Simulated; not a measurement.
Members of the series CXY, Y = H; each row names its spin state. Isolated molecules, 0 K electronic values unless said otherwise. One relaxed conformer stands for each flexible species; it need not be the lowest. Strings in code marks are SMILES.

Quantity: adiabatic spin-state energy, in kcal/mol. The DFT solution of `[CH2]`, `[CH]C`, `[C-]#[N+][CH]`, `[CH]Cl`, `[CH][AlH2]` and `[CH]F` is unstable or spin-contaminated; the geometry comes from it.

Level 1: r2SCAN/cc-pVTZ // PBE0-D3(BJ)/def2-TZVP
Level 2: r2SCAN0/cc-pVTZ // PBE0-D3(BJ)/def2-TZVP

| species | level 1 | level 2 |
|---|---|---|
| `[CH2]`: multiplicity 3 minus multiplicity 1 | -22.2 | -23.0 |
| `[CH]C`: multiplicity 3 minus multiplicity 1 | -13.2 | -15.0 |
| `[C-]#[N+][CH]`: multiplicity 3 minus multiplicity 1 | -10.6 | -12.3 |
| `[CH]Cl`: multiplicity 3 minus multiplicity 1 | -4.30 | -6.52 |
| `[CH][AlH2]`: multiplicity 3 minus multiplicity 1 | -27.0 | -29.7 |
| `[CH]O`: multiplicity 3 minus multiplicity 1 | 11.1 | 9.41 |
| `[CH]F`: multiplicity 3 minus multiplicity 1 | 2.90 | 1.39 |
| `[CH]C=O`: multiplicity 3 minus multiplicity 1 | -9.23 | -15.7 |
| `[CH]S`: multiplicity 3 minus multiplicity 1 | 10.0 | 7.22 |
| `[CH]N`: multiplicity 3 minus multiplicity 1 | 26.0 | 24.5 |
